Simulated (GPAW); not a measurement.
Band structure of SbS₂ (P1, 6 atoms in the cell).

```
SbS2
1.0
   -3.03071     3.03071     5.79760
    3.03071    -3.03071     5.79760
    3.03071     3.03071    -5.79760
Sb S
2 4
Direct
  0.75493   0.25121   0.51019
  0.00629   0.00428   0.02124
  0.88485   0.91147   0.53717
  0.08768   0.61886   0.93936
  0.35125   0.33573   0.45416
  0.66499   0.12844   0.03788
```

Level of theory: PBEsol, GPAW PAW datasets PBEsol (made by gpaw-setup) (plane waves; GPAW).

Settings: mode = pw; ecut = 600 eV; xc = PBEsol; kpts = 3 3 4; mesh shift (steps) = 0 0 0; occupations.name = methfessel-paxton; occupations.width = 0.1 eV; occupations.order = 0; nbands = -14; convergence.density = 1e-05 e/electron; convergence.energy = 1e-05 eV/electron; symmetry.symmorphic = false; symmetry.tolerance = 0.0005; maxiter = 120.

The starting cell comes from a database of computed structures (which also holds hypothetical and non-ambient phases and stackings), without a prior relaxation at this level. Its atoms were displaced at random from the sites of space group no. 122. Spin-orbit coupling is off. The run gives no clean gap (levels at the Fermi energy touch, overlap or are partly filled at this smearing), which alone does not show that the compound is a metal.

Levels in eV from the Fermi level, bands 24 to 31:
| point | 24 | 25 | 26 | 27 | 28 | 29 | 30 | 31 |
|---|---|---|---|---|---|---|---|---|
| Γ | -1.67 | -1.64 | -1.52 | -0.47 | 1.10 | 1.70 | 1.83 | 1.98 |
| X | -1.67 | -1.58 | -1.52 | -0.30 | -0.02 | 2.14 | 2.35 | 3.13 |
| Y | -1.76 | -1.59 | -1.49 | -0.23 | 0.06 | 2.00 | 2.15 | 3.17 |
| S | -1.96 | -1.66 | -1.43 | -0.10 | 0.33 | 1.32 | 2.23 | 3.17 |
| Z | -2.34 | -1.51 | -1.39 | -0.03 | 0.35 | 1.24 | 1.37 | 2.82 |
| S1 | -1.96 | -1.66 | -1.43 | -0.10 | 0.33 | 1.32 | 2.23 | 3.17 |
| N | -1.87 | -1.67 | -1.48 | -0.16 | 0.47 | 1.21 | 2.88 | 3.00 |
| P | -1.67 | -1.60 | -1.50 | -0.16 | 0.05 | 1.86 | 2.55 | 3.21 |
| Y1 | -1.81 | -1.54 | -1.42 | -0.13 | 0.08 | 1.78 | 2.37 | 3.00 |

No band crosses the Fermi level by more than 0.03 eV along this path.
